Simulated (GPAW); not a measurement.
Input and output of a self-consistent single point for Br (P1, 4 atoms in the cell) (GPAW).

Method: PBE, GPAW PAW datasets PBE (gpaw-data 1.0.1) (plane waves; GPAW).

The change in words: atoms moved at random. Reference geometry:
```
CELL_PARAMETERS angstrom
      2.28883    -3.40770     0.00000
      2.28883     3.40770     0.00000
      0.00000     0.00000     8.91010
ATOMIC_POSITIONS crystal
  Br 0.86100 0.86100 0.88900
  Br 0.63900 0.63900 0.38900
  Br 0.36100 0.36100 0.61100
  Br 0.13900 0.13900 0.11100
```

Reference input (self-consistent single point, DFT PBE, plane waves, GPAW PAW datasets PBE (gpaw-data 1.0.1)): mode = pw; ecut = 550 eV; xc = PBE; kpts = 5 5 2; mesh shift (steps) = 0 0 0; occupations.name = fermi-dirac; occupations.width = 0.02 eV; nbands = -8; convergence.bands = -6; symmetry.symmorphic = false; symmetry.tolerance = 0.0005; maxiter = 120. This run's input differs from it in these lines:

```diff
@@ -8,6 +8,6 @@
                     [0.000000, 0.000000, 8.910096]],
-              positions=[[3.941369, 0.000000, 7.921075],
-                         [2.925127, 0.000000, 3.466027],
-                         [1.652537, 0.000000, 5.444069],
-                         [0.636295, -0.000000, 0.989021]],
+              positions=[[3.899229, -0.019693, 7.935198],
+                         [2.920737, 0.018742, 3.495894],
+                         [1.651985, -0.004563, 5.440986],
+                         [0.683374, 0.005517, 0.948105]],
               pbc=True)
```

Log, with long lists cut:

```
     iter     time        total  log10-change:
                         energy   eigst   dens
iter:   1 --:--:--    -6.708005   -0.45
iter:   2 --:--:--    -6.657722   -2.14  -1.07
iter:   3 --:--:--    -6.263079   -1.99  -1.10
iter:   4 --:--:--    -6.264128   -3.06  -1.80
iter:   5 --:--:--    -6.256866c  -3.31  -2.04
iter:   6 --:--:--    -6.259616c  -3.61  -2.21
iter:   7 --:--:--    -6.255975c  -4.15  -2.21
iter:   8 --:--:--    -6.256651c  -3.91  -2.56
iter:   9 --:--:--    -6.255460c  -4.33  -2.50
iter:  10 --:--:--    -6.255441c  -6.59  -3.22
iter:  11 --:--:--    -6.255412c  -6.06  -3.31
iter:  12 --:--:--    -6.255413c  -6.43  -3.53
iter:  13 --:--:--    -6.255410c  -7.44c -3.64
iter:  14 --:--:--    -6.255409c  -7.51c -3.71
iter:  15 --:--:--    -6.255409c  -7.06  -3.82
iter:  16 --:--:--    -6.255409c  -8.18c -4.12c
Converged after 16 iterations.

Dipole moment: (0.039517, -0.113313, -0.319683) |e|*Ang

Energy contributions relative to reference atoms: (reference = -283608.990917)

Kinetic:         +9.397615
Potential:       -8.545612
External:        +0.000000
XC:              -7.119450
Entropy (-ST):   -0.000000
Local:           +0.012038
SIC:             +0.000000
--------------------------
Free energy:     -6.255409
Extrapolated:    -6.255409

Showing only first 2 kpts
 Kpt  Band  Eigenvalues  Occupancy
  0    12      0.20953    2.00000
  0    13      0.23976    2.00000
  0    14      1.90226    0.00000
  0    15      2.65880    0.00000

  1    12      0.21235    2.00000
  1    13      0.23801    2.00000
  1    14      2.15010    0.00000
  1    15      2.19003    0.00000

Fermi level: 1.20351

Gap: 1.641 eV
Transition (v -> c):
   [... lines left out ...]
Direct gap: 1.662 eV
   [... lines left out ...]
Energy (eV): -6.255409

Forces in eV/Ang:
  0 Br    0.08527    0.01314   -0.23365
  1 Br    0.20399   -0.00564   -0.51113
  2 Br   -0.20510    0.00023    0.50106
  3 Br   -0.08431   -0.00772    0.24377

Stress tensor:
    -0.001288     0.000013     0.003545
     0.000013    -0.006886     0.000054
     0.003545     0.000054    -0.001203
Stress (GPa, Voigt): [-0.2063 -1.1032 -0.1927  0.0087  0.568   0.0021]
```

The run converged in 16 iterations. GPAW prints stress with tension positive. Against the reference run the free energy goes up by 7.2 meV/atom, the pressure goes from 0.23 to 0.50 GPa, the largest force goes from 0.228 to 0.550 eV/Å and the gap on the mesh goes from 1.591 to 1.641 eV.

The starting cell has typed, rounded lattice constants, without a prior relaxation at this level. Its lattice was rescaled by a random factor within 2.5 % of one. For this run, on top of that: atoms moved at random.

Cost on one core of a shared machine: roughly 40 s.
